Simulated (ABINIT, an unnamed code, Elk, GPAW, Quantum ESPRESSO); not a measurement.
One structure in several programs: YSI (P1, 3 atoms in the cell)

Self-consistent single point.

```xyz
3
Lattice="4.5437 0.0000 0.0000 -2.2719 3.9350 0.0000 0.0000 0.0000 5.1426" Properties=species:S:1:pos:R:3 pbc="T T T"
Y      0.0035     0.0316     0.0563
S      0.0098     2.6304    -0.0012
I      2.2585     1.2730     2.5162
```

Shared settings, as the unnamed code writes them: kpoints.mp_grid.grid = 3 3 2; scf.occupations.method = fermi_dirac; scf.occupations.width = 0.02 eV. Potentials and cutoffs stand in the table.

```csv
code,model,pressure (GPa),largest force (eV/Å),gap on the mesh (eV),cutoff
ABINIT,"PBEsol, norm-conserving pseudopotentials (PseudoDojo nc-sr-04 PBEsol standard)",-2.41,0.259,0.968,980 eV
Quantum ESPRESSO,"PBEsol, GBRV 1.5 ultrasoft (PBESOL) pseudopotentials",-2.45,0.257,0.970,40 Ry
Elk,"PBEsol, all-electron FP-LAPW, Elk's shipped species files, APW+lo basis with extra local orbitals",–,–,0.964,rgkmax 7.5
GPAW,"PBEsol, GPAW PAW datasets PBEsol (made by gpaw-setup)",-2.50,0.257,0.973,550 eV
unnamed code,"PBEsol, PAW files made with PBE",-2.40,0.258,0.966,default
```

Size of the force on each atom (eV/Å): Sizes of forces hide their directions.

| code | Y1 | S2 | I3 |
|---|---|---|---|
| ABINIT | 0.259 | 0.203 | 0.070 |
| Quantum ESPRESSO | 0.257 | 0.202 | 0.069 |
| GPAW | 0.257 | 0.204 | 0.069 |
| unnamed code | 0.258 | 0.203 | 0.069 |

A dash marks a value that a program does not give, or that is left out as unsure.

Gaps are read on the mesh.

On the unnamed code's run: spin-orbit coupling is off.

The spread over the programs that give each value: pressure within 0.10 GPa; largest force within 0.002 eV/Å; gap on the mesh within 0.009 eV.

Elk treats all electrons, but the usual bases taken here (sphere radii, linearisation, local orbitals, empty states) were not tested for convergence, so the values are no reference for the others. The unnamed code's pressure is given at a fixed set of plane waves, as the other plane-wave codes print theirs.

On the base mesh (4 4 4) the same programs gave: the unnamed code pressure -2.54 GPa, gap on the mesh 1.216 eV; Quantum ESPRESSO pressure -2.59 GPa, gap on the mesh 1.216 eV; ABINIT pressure -2.55 GPa, gap on the mesh 1.215 eV; GPAW pressure -2.64 GPa, gap on the mesh 1.216 eV; Elk gap on the mesh 1.213 eV.

The values differ from the base mesh's, so the mesh still matters here: the table compares the programs at equal settings.

The starting cell comes from a database of computed structures (which also holds hypothetical and non-ambient phases and stackings), without a prior relaxation at this level. Its atoms were displaced at random from the sites of space group no. 187.

Left out of this page: CP2K (on another mesh).

Keys are those of the unnamed code.
